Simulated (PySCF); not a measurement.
Gas-phase reaction: 2 Si2H5 + SiHF3 = 3 SiHF + 2 SiH4

Computed with PySCF and rigid-rotor harmonic-oscillator thermochemistry at 1 bar. † marks an energy on the PBE0/def2-TZVP geometry and frequencies; other levels use their own. 6-31G* has spherical d functions here. Open shells (unrestricted): Si2H5 (multiplicity 2); the rest are closed-shell singlets. B3LYP is the form with VWN-RPA correlation. Si2H5, SiHF: computed as isolated molecules; such fragments, hydroxides, amides, oligomers or adducts are transient or little studied in the gas. The harmonic model lacks anharmonicity and excited electronic states, which grow with temperature; levels with a mode under 35 cm⁻¹ are left out. Internal rotation in Si2H5 is treated as a harmonic vibration of one conformer, which makes the entropy rough.

ΔH° and ΔS° at 298 K: B3LYP/6-31G* 325 kJ, 265 J/K; B3LYP/def2-TZVP† 309 kJ, 264 J/K; BLYP/def2-TZVP† 270 kJ, 264 J/K.

Task: With the heat capacities included, give log10 K (1 bar) at 600, 800, 1000, 1200, 1400 K from B3LYP/6-31G*, B3LYP/def2-TZVP†, BLYP/def2-TZVP†.

Result: 
```
T (K)  B3LYP/6-31G*  B3LYP/def2-TZVP†  BLYP/def2-TZVP†
-----  ------------  ----------------  ---------------
600           -14.7             -13.3             -9.9
800            -7.8              -6.8             -4.3
1000           -3.8              -3.0             -1.0
1200           -1.1              -0.5              1.2
1400            0.7               1.2              2.7
```
